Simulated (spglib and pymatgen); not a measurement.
**Al₂CdCl₈ in Pc**

```cif
data_Al4Cd2Cl16
_chemical_formula_sum 'Al4 Cd2 Cl16'
_space_group_name_H-M_alt 'Pc'
_space_group_IT_number 7
_space_group_name_Hall 'P -2yc'
_cell_length_a 7.09332
_cell_length_b 6.71182
_cell_length_c 12.97924
_cell_angle_alpha 90.000
_cell_angle_beta 92.585
_cell_angle_gamma 90.000
loop_
_atom_site_label
_atom_site_type_symbol
_atom_site_symmetry_multiplicity
_atom_site_Wyckoff_symbol
_atom_site_fract_x
_atom_site_fract_y
_atom_site_fract_z
_atom_site_occupancy
Al1 Al 2 a 0.43750 0.07390 0.95810 1
Al2 Al 2 a 0.85210 0.56540 0.25900 1
Cd1 Cd 2 a 0.99760 0.74230 0.49820 1
Cl1 Cl 2 a 0.46580 0.07670 0.31900 1
Cl2 Cl 2 a 0.34260 0.62070 0.43960 1
Cl3 Cl 2 a 0.69590 0.06730 0.05580 1
Cl4 Cl 2 a 0.84120 0.42660 0.41100 1
Cl5 Cl 2 a 0.21380 0.05500 0.54700 1
Cl6 Cl 2 a 0.94850 0.13650 0.79940 1
Cl7 Cl 2 a 0.59670 0.56180 0.17320 1
Cl8 Cl 2 a 0.07690 0.41610 0.18060 1
```

Problem. How many optical modes are there at Γ, of which symmetry, and which show in IR and Raman spectra?

Solution. Point group m, 22 atoms in the primitive cell, 66 modes. Γ = 33A' + 33A''. Acoustic: 2A' + A''. IR active: 31A' + 32A''. Raman active: 31A' + 32A''. Silent: none. (Labels as in phonopy's character tables, standard setting.)

Coordinates from mp-28361 of the Materials Project (computed, not measured). By spglib and pymatgen, symprec 0.01 Å.
